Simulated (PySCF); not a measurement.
dichlorodifluoromethane (CCl₂F₂), singlet, at a GFN2-xTB geometry. Base run: PySCF with CCSD/6-31G.

Input for PySCF:
```python
from pyscf import gto, scf, cc

mol = gto.M(
    atom='''
F    -0.075682   -1.184419   -1.007931
C    -0.027726   -0.338881    0.017943
F    -0.108659   -1.068669    1.127227
Cl   -1.405229    0.774041   -0.063665
Cl    1.512607    0.538375   -0.005824
''',
    basis='6-31g',
    charge=0,
    spin=0,
    verbose=4,
)

mf = scf.RHF(mol)
mf.kernel()

mycc = cc.CCSD(mf)
mycc.kernel()
print('E(CCSD) = %.10f' % mycc.e_tot)
mf.analyze()
```

Variants of this job, named by their change:

```tsv
change	ΔE vs base (kcal/mol)	MP2 correlation (Eh)	CC correlation without the perturbative part (Eh)	basis functions
base	0.000	-0.42970	-0.44190	53
cc.conv_tol = 1e-5	0.000	-0.42970	-0.44190	53
cc.direct = True	0.000	-0.42970	-0.44190	53
density fitting = JK and correlation	0.132	-0.42968	-0.44189	53
method = ccsd(t)	?	-0.42970	-0.44190	53
frozen = 13	4.99	-0.42068	-0.43395	53
cc.conv_tol = 1e-9	0.000	-0.42970	-0.44190	53
frozen = 12	4.85	-0.42093	-0.43416	53
cc.diis_space = 10	0.000	-0.42970	-0.44190	53
frozen = 14	?	?	?	53
```

Question: Complete the blanks.

Answer: 
- method = ccsd(t), ΔE vs base (kcal/mol): -6.39
- frozen = 14, ΔE vs base (kcal/mol): 30.61
- frozen = 14, MP2 correlation (Eh): -0.37988
- frozen = 14, CC correlation without the perturbative part (Eh): -0.39311
